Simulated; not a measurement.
# NaNbSe3 (built on the sites of a database entry of NaNbO3): following an unstable mode, part 2 of 2

Which phase does NaNbSe3 (built on the sites of a database entry of NaNbO3) fall into along its unstable mode, and how much energy does it gain?

DFT PBEsol, scalar-relativistic, plane waves, PAW.

So far, highest frequency on the path or at a solved wavevector (cm⁻¹): step 2 (the dispersion) 288. Also lowest frequency on the path (cm⁻¹): step 2 -141.

The structure was built from a prototype and need not be the compound's stable phase.

### Step 5. Energy along the mode, all amplitudes (two of the runs are shown above)

An imaginary frequency means negative curvature, so the energy should fall and then rise again as anharmonic terms take over.

This step gave:

```yaml
depth_at_the_lowest_point_sampled: 55.30 meV/atom
largest_atomic_shift_at_that_point: 0.6 Å
```

Energy from the parent against largest atomic shift:

| largest atomic shift (Å) | energy from the parent (meV/atom) |
| --- | --- |
| 0.000 | 0 |
| 0.040 | -0.291 |
| 0.080 | -1.17 |
| 0.140 | -3.63 |
| 0.220 | -9.37 |
| 0.320 | -21.2 |
| 0.450 | -38.8 |
| 0.600 | -55.3 |

Displacement at unit largest shift by atom:

| atom | x (Å) | y (Å) | z (Å) | size |
| --- | --- | --- | --- | --- |
| Na1 | 0.00 | 0.00 | 0.00 | 0.00 |
| Na2 | 0.00 | 0.00 | 0.00 | 0.00 |
| Nb3 | 0.00 | 0.00 | 0.00 | 0.00 |
| Nb4 | 0.00 | 0.00 | 0.00 | 0.00 |
| Se5 | 0.00 | -1.00 | 0.00 | 1.00 |
| Se6 | 0.00 | 1.00 | 0.00 | 1.00 |
| Se7 | 0.00 | 0.00 | 0.00 | 0.00 |
| Se8 | 0.00 | 0.00 | 0.00 | 0.00 |
| Se9 | 0.00 | 0.00 | 1.00 | 1.00 |
| Se10 | 0.00 | 0.00 | -1.00 | 1.00 |

The lowest of the steps tried is the last one, at 0.6 Å, 55.3 meV/atom below the parent; the bottom of the well need not coincide with a step.

### Step 6. Relaxation from the frozen mode

Starting from the lowest point found, all atoms and the cell are let go, so that strain and other modes of the same symmetry can join in.

Contents of input.yaml:

```yaml
crystal:
  lattice:
    - [-5.0315559458, 0.0, 0.0]
    - [0.0, -5.0315559458, -5.0315559458]
    - [0.0, -5.0315559458, 5.0315559458]
  atoms:
    - { symbol: Na, position: [0.0, 0.5, 0.5] }
    - { symbol: Na, position: [0.0, 0.0, 0.0] }
    - { symbol: Nb, position: [0.5, 0.0, 0.5] }
    - { symbol: Nb, position: [0.5, 0.5, 0.0] }
    - { symbol: Se, position: [0.5, 0.3096237035, 0.3096237035] }
    - { symbol: Se, position: [0.5, 0.6903762965, 0.6903762965] }
    - { symbol: Se, position: [0.0, 0.0, 0.5] }
    - { symbol: Se, position: [0.0, 0.5, 0.0] }
    - { symbol: Se, position: [0.5, 0.1903762965, 0.8096237035] }
    - { symbol: Se, position: [0.5, 0.8096237035, 0.1903762965] }
kpoints:
  mp_grid: { grid: [8, 6, 6] }
hamiltonian:
  xc: pbesol
scf:
  occupations: { method: methfessel_paxton, width: 0.2 }
output:
  forces: true
  stress: true
  eigenvalues: true
relax:
  adjacent_minimum: "off"
  f_tol: 0.002
  max_steps: 120
  cell: { stress_tol: 0.03 }
```

Command:

```
> dft run input.yaml --threads 8 --pin off --max-ram 14336MiB --backend cpu --events-out ev --progress --plain --runs-dir out
```

Numbers of over 12 decimals in the logs are rounded to 6 here.

The program printed:

```text
[...]
Crystal: 10 atoms, lattice volume = 254.763 Å³
Basis set: ecut = 420 eV, 5013 PW (Γ), exchange–correlation on 72×96×96 points (8 copies of the dense FFT grid, shifted against one another)
Bands: 84, of which v1, the nominal top of the filled ones, is band 70 counted from 1 (69 counted from 0)
Symmetry: 16 space group operations
[...]
k-points: 50 of 288
[...]
SCF iter   1: F=—  HF=-44494.551190 eV  |F-HF|=—  |Δ(HF+E_count)|=         —  Δρ=2.81e-3  dr2=2.45e-2  ethr=1.77e-3  ⟨swp⟩=6.0  Hψ=14323  notcnv=0
[...]
SCF iter   7: F=-44494.549427 eV  HF=-44494.549427 eV  |F-HF|=2.52e-8  |Δ(HF+E_count)|=   1.04e-7  S|Δr|=    0.00e0  Δρ=2.34e-6  dr2=2.94e-8  ethr=7.14e-11  ⟨swp⟩=7.5  Hψ=17322  notcnv=0
SCF 1 converged in 7 iterations: F = -44494.549427 eV  dr2 = 2.94e-8
[...]
relax step   1: F+E_penalty+E_count = -44494.54942695 eV  Δ(F+E_penalty+E_count) = +0.000e0 eV  max|allowed force component| = 2.007e-1 eV/Å  Δτ_max = 0.0000 Å  P = -2.873 GPa  Ω = 254.763 Å³  (7 SCF iters, dr2 threshold 1.00e-7 eV, accepted)
Crystal: 10 atoms, lattice volume = 236.684 Å³
Basis set: ecut = 420 eV, 4613 PW (Γ), exchange–correlation on 72×96×96 points (8 copies of the dense FFT grid, shifted against one another)
[...]
SCF iter   6: F=-44494.894434 eV  HF=-44494.894435 eV  |F-HF|=7.21e-7  |Δ(HF+E_count)|=   1.08e-6  S|Δr|=    0.00e0  Δρ=1.44e-5  dr2=7.99e-7  ethr=7.14e-10  ⟨swp⟩=7.8  Hψ=18862  notcnv=0
SCF 2 converged in 6 iterations: F = -44494.894434 eV  dr2 = 7.99e-7
relax step   2: F+E_penalty+E_count = -44494.89443447 eV  Δ(F+E_penalty+E_count) = -3.450e-1 eV  max|allowed force component| = 3.804e-1 eV/Å  Δτ_max = 0.1327 Å  P = +0.633 GPa  Ω = 236.684 Å³  energy of the carried Pulay correction = +1.383e-3 eV  (6 SCF iters, dr2 threshold 1.00e-6 eV, accepted)
Crystal: 10 atoms, lattice volume = 232.285 Å³
Basis set: ecut = 420 eV, 4529 PW (Γ), exchange–correlation on 72×96×96 points (8 copies of the dense FFT grid, shifted against one another)
[...]
SCF iter   6: F=-44495.107471 eV  HF=-44495.107471 eV  |F-HF|=9.75e-8  |Δ(HF+E_count)|=   1.70e-6  S|Δr|=    0.00e0  Δρ=2.10e-5  dr2=5.34e-7  ethr=7.14e-10  ⟨swp⟩=9.2  Hψ=21621  notcnv=0
SCF 3 converged in 6 iterations: F = -44495.107471 eV  dr2 = 5.34e-7
[...]
relax step   3: F+E_penalty+E_count = -44495.10747120 eV  Δ(F+E_penalty+E_count) = -2.130e-1 eV  max|allowed force component| = 5.592e-2 eV/Å  Δτ_max = 0.1932 Å  P = -0.224 GPa  Ω = 232.285 Å³  energy of the carried Pulay correction = +1.735e-3 eV  (6 SCF iters, dr2 threshold 1.00e-6 eV, accepted)
[...]
relax step   4: F+E_penalty+E_count = -44495.10700559 eV  Δ(F+E_penalty+E_count) = +4.656e-4 eV  max|allowed force component| = 1.831e-1 eV/Å  Δτ_max = 0.0883 Å  P = +0.397 GPa  Ω = 227.592 Å³  energy of the carried Pulay correction = +2.117e-3 eV  (6 SCF iters, dr2 threshold 1.00e-6 eV, rejected (line search))
[...]
relax step   5: F+E_penalty+E_count = -44495.12443725 eV  Δ(F+E_penalty+E_count) = -1.697e-2 eV  max|allowed force component| = 1.567e-2 eV/Å  Δτ_max = 0.0337 Å  P = +0.067 GPa  Ω = 230.174 Å³  energy of the carried Pulay correction = +1.906e-3 eV  (9 SCF iters, accepted)
[...]
relax step   6: F+E_penalty+E_count = -44495.12492295 eV  Δ(F+E_penalty+E_count) = -4.857e-4 eV  max|allowed force component| = 3.630e-3 eV/Å  Δτ_max = 0.0066 Å  P = -0.047 GPa  Ω = 230.295 Å³  energy of the carried Pulay correction = +1.896e-3 eV  (5 SCF iters, dr2 threshold 1.18e-7 eV, accepted)
[...]
relax step   7: F+E_penalty+E_count = -44495.12495565 eV  Δ(F+E_penalty+E_count) = -3.270e-5 eV  max|allowed force component| = 4.239e-4 eV/Å  Δτ_max = 0.0003 Å  P = +0.004 GPa  Ω = 230.150 Å³  energy of the carried Pulay correction = +1.908e-3 eV  (5 SCF iters, dr2 threshold 5.97e-9 eV, accepted)
Basis set: ecut = 420 eV, 4497 PW (Γ), exchange–correlation on 72×90×90 points (8 copies of the dense FFT grid, shifted against one another)
[...]
SCF iter   7: F=-44495.123118 eV  HF=-44495.123118 eV  |F-HF|=0.00e0  |Δ(HF+E_count)|=    0.00e0  S|Δr|=    0.00e0  Δρ=3.30e-8  dr2=2.73e-12  ethr=1.00e-12  ⟨swp⟩=4.2  Hψ=14579  notcnv=0
SCF 8 converged in 7 iterations: F = -44495.123118 eV  dr2 = 2.73e-12
relax step   8: F+E_penalty+E_count = -44495.12311841 eV  Δ(F+E_penalty+E_count) = +1.837e-3 eV  max|allowed force component| = 4.784e-4 eV/Å  Δτ_max = 0.0000 Å  P = +0.004 GPa  Ω = 230.150 Å³  stress off target by 4.91e-3 GPa  SCF on the basis re-selected at this cell (its energy is not comparable with the rows above)  (7 SCF iters)
basis re-selected at this cell: Δ(F+E_penalty+E_count) = +1.837e-3 eV, ΔP = -0.000 GPa vs the last step (what re-selecting the basis moved, of the pressure what is left beyond the Pulay correction that the steps carried, after the strain that the cell walked since its last selection, with what the two solves' SCF thresholds leave and, on support functions, any second-order correction that the steps lacked; it is no measure of the basis error at this ecutwfc). The dense FFT grid was sized anew with the basis: this SCF ran on 36×45×45 points, the steps before it on 36×48×48, so part of this shift can come from that change (see relax.cell in the input reference). [rest of the remark cut]
SCF converged after 7 iterations
[...]
Free energy (F): -44495.123118 eV
[...]
Internal energy: -44495.123474 eV  (E = F + TS)
E sigma→0 (E₀):  -44495.123207 eV
Entropy (-TS):   0.000356 eV (0.036 meV/atom)
Fermi energy:    8.506523 eV
[...]
--- Forces (eV/Å), atoms counted from 1 ---
  atom   1  Na    -0.00000000     0.00000000     0.00000000
  atom   2  Na    -0.00000000     0.00000000    -0.00000000
  atom   3  Nb     0.00000000     0.00000000     0.00000000
  atom   4  Nb     0.00000000     0.00000000    -0.00000000
  atom   5  Se     0.00000000    -0.00047843    -0.00000000
  atom   6  Se    -0.00000000     0.00047843     0.00000000
  atom   7  Se    -0.00000000     0.00000000     0.00000000
  atom   8  Se    -0.00000000     0.00000000     0.00000000
  atom   9  Se    -0.00000000    -0.00000000     0.00047843
  atom  10  Se     0.00000000     0.00000000    -0.00047843
  max |Σ_I F_I| component: 1.08e-19 eV/Å
--- Stress (GPa, compression-positive) ---
        0.002465      -0.000000      -0.000000
       -0.000000       0.004912       0.000000
       -0.000000       0.000000       0.004912
  P = ⅓ Tr σ = 0.0041 GPa (0.041 kbar)
--- Band table (eV; the first three rows and the last of 50) ---
  k-point 0: bands = [... 66 lower, 7.5686, 7.7216, 7.9091, 7.9091, 8.3674, 8.7987, 9.1118, 9.1118, ... 10 higher]
  k-point 1: bands = [... 66 lower, 7.4514, 7.5325, 7.8613, 8.1060, 8.3014, 8.3883, 9.3072, 9.6965, ... 10 higher]
  k-point 2: bands = [... 66 lower, 7.0509, 7.1623, 7.6084, 8.1148, 8.5816, 8.8052, 9.7050, 9.8123, ... 10 higher]
  k-point 49: bands = [... 66 lower, 6.6648, 6.6648, 8.1669, 8.1669, 9.7572, 9.7572, 10.0222, 10.0222, ... 10 higher]
--- Relaxed structure (7 steps of the walk, 6 accepted, 1 SCFs on fresh bases) ---
  F+E_penalty+E_count = -44495.12311841 eV   max|allowed force component| = 4.784e-4 eV/Å   (the final SCF, on the basis selected at the relaxed cell)
  cell:  # Å, volume = 230.1500 Å³
    - [-5.133983, 0, 0]
    - [0, -4.734382, -4.734382]
    - [0, -4.734382, 4.734382]
  atoms:
    - { symbol: Na, position: [0, 0.500000, 0.500000] }
    - { symbol: Na, position: [0, -4.826763117668939e-19, 0] }
    - { symbol: Nb, position: [0.5, 0.0, 0.500000] }
    - { symbol: Nb, position: [0.5, 0.500000, 0.0] }
    - { symbol: Se, position: [0.5, 0.345989, 0.345989] }
    - { symbol: Se, position: [0.5, 0.654011, 0.654011] }
    - { symbol: Se, position: [0, 0.0, 0.500000] }
    - { symbol: Se, position: [0, 0.500000, 0.0] }
    - { symbol: Se, position: [0.5, 0.154011, 0.845989] }
    - { symbol: Se, position: [0.5, 0.845989, 0.154011] }
```

Wall time 2.1 min (8 threads of Arm Neoverse N1, shared host); peak memory 1.6 GiB; 16 min of CPU time.

Relaxation path:

| step | energy less that of the first step (eV) | largest force component (eV/Å) | pressure (GPa) | volume (Å³) |
| --- | --- | --- | --- | --- |
| 1 | 0.0000 | 0.2007 | -2.87 | 254.76 |
| 2 | -0.3450 | 0.3804 | 0.63 | 236.68 |
| 3 | -0.5580 | 0.0559 | -0.22 | 232.28 |
| 4 | -0.5576 | 0.1831 | 0.40 | 227.59 |
| 5 | -0.5750 | 0.0157 | 0.07 | 230.17 |
| 6 | -0.5755 | 0.0036 | -0.05 | 230.29 |
| 7 | -0.5755 | 0.0004 | 0.00 | 230.15 |
| 8* | -0.5737 | 0.0005 | 0.00 | 230.15 |

Relaxation steps marked * repeat the geometry before them on a plane-wave basis chosen anew for their cell, so energy and pressure can jump there. Relaxation step 4 was tried and not accepted.

The run keeps the 16 symmetry operations that it works with, so distortions that break them were not tested.

| cell as run | before | after | change |
| --- | --- | --- | --- |
| a (Å) | 5.032 | 5.134 | +2.0 % |
| b (Å) | 7.116 | 6.695 | -5.9 % |
| c (Å) | 7.116 | 6.695 | -5.9 % |
| volume (Å³/atom) | 25.48 | 23.02 | -9.7 % |

The atoms that moved most (Å, as changes of fractional coordinates times the final cell):

| atom | dx | dy | dz | length |
| --- | --- | --- | --- | --- |
| Se6 | 0.000 | 0.344 | 0.000 | 0.344 |
| Se10 | 0.000 | 0.000 | -0.344 | 0.344 |
| Se9 | 0.000 | 0.000 | 0.344 | 0.344 |
| Se5 | 0.000 | -0.344 | 0.000 | 0.344 |

The relaxed structure:

```cif
data_structure
_symmetry_space_group_name_H-M 'P 1'
_symmetry_Int_Tables_number 1
_cell_length_a 5.1340
_cell_length_b 6.6954
_cell_length_c 6.6954
_cell_angle_alpha 90.000
_cell_angle_beta 90.000
_cell_angle_gamma 90.000
_cell_volume 230.15
loop_
_atom_site_label
_atom_site_type_symbol
_atom_site_fract_x
_atom_site_fract_y
_atom_site_fract_z
_atom_site_occupancy
Na1 Na 0.00000 0.50000 0.50000 1
Na2 Na 0.00000 0.00000 0.00000 1
Nb3 Nb 0.50000 0.00000 0.50000 1
Nb4 Nb 0.50000 0.50000 0.00000 1
Se5 Se 0.50000 0.34599 0.34599 1
Se6 Se 0.50000 0.65401 0.65401 1
Se7 Se 0.00000 0.00000 0.50000 1
Se8 Se 0.00000 0.50000 0.00000 1
Se9 Se 0.50000 0.15401 0.84599 1
Se10 Se 0.50000 0.84599 0.15401 1
```

This step gave:

* pressure: 0.004096 GPa
* volume per atom: 23.02 Å³

The distorted start has space group P4/mbm; the relaxation ends in P4/mbm.

### Step 7. The phases reached

The phases reached along the modes that were followed are set side by side.

Energies are those of the first relaxation, on the mesh of the frozen mode; space group, volume and gap are those of the last relaxation. Phases, by row:

| mode frozen in | space group | energy from parent (meV/atom) | volume (Å³/atom) | gap on mesh (eV) | lowest zone-centre optical mode (cm⁻¹) | largest shift (Å) |
| --- | --- | --- | --- | --- | --- | --- |
| parent | Pm-3m | 0 | 25.48 | 0 | – | – |
| q = (-0.5, -0.5, -0.5), 141i cm⁻¹ | I4/mmm | -0.85 | 25.49 | 0 | – | 0.049 |
| q = (-0.5, -0.5, -0.5), 141i cm⁻¹ | I4/mcm | -0.88 | 25.49 | 0 | – | 0.044 |
| q = (-0.5, -0.5, -0.5), 141i cm⁻¹ | I4/mcm | -0.88 | 25.49 | 0 | – | 0.044 |
| q = (0, -0.5, -0.5), 59i cm⁻¹ | P4/mbm | -112.9 | 23.02 | 0 | – | 0.909 |

### Step 8. Summary of results

| Item | Value |
| --- | --- |
| unstable mode of the parent | q = (0, -0.5, -0.5), 58i cm⁻¹ |
| depth at the lowest point sampled | 55.3 meV/atom |
| largest atomic shift at that point | 0.6 Å |
| space group reached (within 0.01 Å) | P4/mbm |
| energy gained over the parent (first relaxation, on the mesh of the frozen mode) | 113 meV/atom |
| volume per atom, phase reached | 23.0 Å³ |

**Reading.** Along this mode the structure falls into P4/mbm, 113 meV/atom below the parent. At the parent's cell the well is 55.30 meV/atom deep on the steps tried, with its lowest point at a shift of 0.6 Å. That is the last step tried, so the steps alone don't bracket the bottom of the well. Relaxing atoms and cell changes the gain by +57.55 meV/atom against the lowest step (energies at zero smearing). The modes of the phase reached were not computed on this path. Of the 4 patterns followed to their end from this parent, this one reaches the lowest energy. Each path keeps the symmetry of its pattern, so a lower phase may lie along a pattern not tried. With no gap, or one that is small against the smearing, the frequencies hang on the k mesh and the smearing, most of all near Kohn anomalies. A phonon run warned that its eigensolver left some bands unconverged in a pass. The starting cell was built on a prototype and not taken from a measurement, so the phase need not exist.

[Logs are printed without paths, hosts, clocks, repeated set-up lines and the standing remarks that a program may print on its own settings, such as how far it seeks lower states.]

[Hosts, paths, dates, database ids (printed as entryN), source tags and the programs' standing remarks are cut or masked in the printed files.]
